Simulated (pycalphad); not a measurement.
All values are pycalphad results on the COST 507 light-alloy database (1999) (1 atm), not direct measurements. The database dates from 1999; later assessments differ in places, in temperatures and in the compounds included.

## Mg-12.32Zn (at.%): equilibrium cooling sequence

```tsv
T (K)	phases above	phases below
815.9	LIQUID	HCP_A3 + LIQUID
614.2	HCP_A3 + LIQUID	HCP_A3 + MG7ZN3
594 ± 6	HCP_A3 + MG7ZN3	HCP_A3 + MGZN
```

Changes were sought between steps of 25 K, so a narrower field can be missed.

Database names, with the compositions (at.%) that they take in these runs: MG7ZN3: Mg 72 Zn 28; MGZN: Zn 52 Mg 48. HCP_A3 is hcp.
